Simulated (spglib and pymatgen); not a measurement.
BaPr2ZnS5 structure problem

```yaml
crystal:
  lattice:
    - [-3.98032, 3.98032, 6.87271]
    - [3.98032, -3.98032, 6.87271]
    - [3.98032, 3.98032, -6.87271]
  atoms:
    - { symbol: Ba, position: [0.25000, 0.25000, 0.00000] }
    - { symbol: Ba, position: [0.75000, 0.75000, 0.00000] }
    - { symbol: Pr, position: [0.33777, 0.16223, 0.50000] }
    - { symbol: Pr, position: [0.66223, 0.83777, 0.50000] }
    - { symbol: Pr, position: [0.16223, 0.66223, 0.82446] }
    - { symbol: Pr, position: [0.83777, 0.33777, 0.17554] }
    - { symbol: Zn, position: [0.75000, 0.25000, 0.50000] }
    - { symbol: Zn, position: [0.25000, 0.75000, 0.50000] }
    - { symbol: S, position: [0.48550, 0.98550, 0.20264] }
    - { symbol: S, position: [0.51450, 0.01450, 0.79736] }
    - { symbol: S, position: [0.98550, 0.78286, 0.50000] }
    - { symbol: S, position: [0.01450, 0.21714, 0.50000] }
    - { symbol: S, position: [0.78286, 0.28286, 0.79736] }
    - { symbol: S, position: [0.21714, 0.71714, 0.20264] }
    - { symbol: S, position: [0.28286, 0.48550, 0.50000] }
    - { symbol: S, position: [0.71714, 0.51450, 0.50000] }
    - { symbol: S, position: [0.50000, 0.50000, 0.00000] }
    - { symbol: S, position: [0.00000, 0.00000, 0.00000] }
```

Question: Give it as an XYZ file.

Answer: 
```xyz
18
Lattice="-3.9803 3.9803 6.8727 3.9803 -3.9803 6.8727 3.9803 3.9803 -6.8727" Properties=species:S:1:pos:R:3 pbc="T T T"
Ba     0.0000     0.0000     3.4364
Ba     0.0000     0.0000    10.3091
Pr     1.2915     2.6889     0.0000
Pr     2.6889     1.2915     6.8727
Pr     5.2718     1.2915     0.0000
Pr    -1.2915     2.6889     6.8727
Zn     0.0000     3.9803     3.4364
Zn     3.9803     0.0000     3.4364
S      2.7967    -1.1836     8.7171
S      1.1836     5.1639    -1.8444
S      1.1836     2.7967     8.7171
S      2.7967     1.1836    -1.8444
S      1.1836     5.1639     1.8444
S      2.7967    -1.1836     5.0283
S      2.7967     1.1836     1.8444
S      1.1836     2.7967     5.0283
S      0.0000     0.0000     6.8727
S      0.0000     0.0000     0.0000
```

Structure: Materials Project mp-16454, relaxed with DFT. By spglib and pymatgen, symprec 0.01 Å.
